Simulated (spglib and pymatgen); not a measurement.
This cell was written in a non-standard basis with a shifted origin.

```yaml
crystal:
  lattice:
    - [-6.19831, -6.19831, -12.39662]
    - [12.39662, 6.19831, 6.19831]
    - [0.00000, 0.00000, 12.39662]
  atoms:
    - { symbol: Cs, position: [0.11715, 0.00670, 0.94995] }
    - { symbol: Cs, position: [0.11715, 0.00670, 0.44995] }
    - { symbol: I, position: [0.59399, 0.49512, 0.43258] }
    - { symbol: I, position: [0.64031, 0.51828, 0.96732] }
    - { symbol: I, position: [0.12873, 0.51828, 0.45574] }
    - { symbol: I, position: [0.61715, 0.00670, 0.45574] }
    - { symbol: I, position: [0.10557, 0.49512, 0.94416] }
    - { symbol: I, position: [0.61715, 0.00670, 0.94416] }
    - { symbol: Na, position: [0.61715, 0.00670, 0.19995] }
    - { symbol: Y, position: [0.61715, 0.00670, 0.69995] }
```

Question: What is the symmetry of this crystal? Give space group, standard cell and sites.

Answer: Cubic, point group m-3m, Pearson symbol cF40; the primitive cell holds 10 atoms. Sites, in one of the equivalent choices of origin:

Space group Fm-3m (No. 225); a = b = c = 12.3966 Å, α = β = γ = 90.00°

```tsv
atom	site	symmetry	x	y	z
Cs	8c	-43m	0.2500	0.2500	0.2500
Na	4b	m-3m	0.5000	0.5000	0.5000
Y	4a	m-3m	0.0000	0.0000	0.0000
I	24e	4m.m	0.0000	0.0000	0.2442
```

Coordinates from mp-1112137 of the Materials Project (computed, not measured). By spglib and pymatgen, symprec 0.01 Å.
